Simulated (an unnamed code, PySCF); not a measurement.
Gas-phase reaction (SMILES): F[Si](F)(F)Cl [chloro(trifluoro)silane] + Cl (HCl) → F[Si](F)(Cl)Cl + F (HF); hydrogen chloride cleaves one Si-F bond, a model of a ligand-exchange step.

Each molecule is optimised on its own at B3LYP-D3(BJ)/def2-TZVP (unnamed code). Valence correlation only, unless marked. No spin-orbit coupling. Non-relativistic. CBS(X,Y): correlation extrapolated as X^-3; Hartree-Fock from the larger set (for Q and 5 zeta extrapolated as (X+1)exp(-9√X)). Thermal terms are rigid-rotor harmonic-oscillator values from B3LYP-D3(BJ) frequencies (unnamed code or PySCF) at 298.15 K and 1 atm. 1 Eh = 627.5095 kcal/mol.

```csv
species,"E, CCSD(T)/CBS(cc-pV(Q+d)Z,cc-pV(5+d)Z) (unnamed code) (Eh)","E, PBE-D3(BJ)/def2-TZVPD (unnamed code + dftd3) (Eh)",H - E (Eh)
F[Si](F)(F)Cl,-1048.49998,-1049.03134,0.01742
Cl (HCl),-460.37772,-460.62865,0.01000
F[Si](F)(Cl)Cl,-1408.46213,-1409.24875,0.01647
F (HF),-100.39528,-100.39533,0.01259
```

Problem. Work out ΔE and ΔH at 298.15 K at the first level, then ΔH at the second.

Solution. 
1. ΔE = [(-1408.46213) + (-100.39528)] - [(-1048.49998) + (-460.37772)] = 0.02029 Eh = 12.7 kcal/mol at CCSD(T)/CBS(cc-pV(Q+d)Z,cc-pV(5+d)Z).
2. The terms H - E add up to 0.00164 Eh, so ΔH = (0.02029 + (0.00164))×627.5095 = 13.8 kcal/mol.
3. At PBE-D3(BJ)/def2-TZVPD the same steps give ΔE = 10.0 and ΔH = 11.0 kcal/mol, a shift of -2.8 from the first level.
4. These values are not checked against measurement here, since the tables used lack a sound gas-phase enthalpy of formation for at least one species.
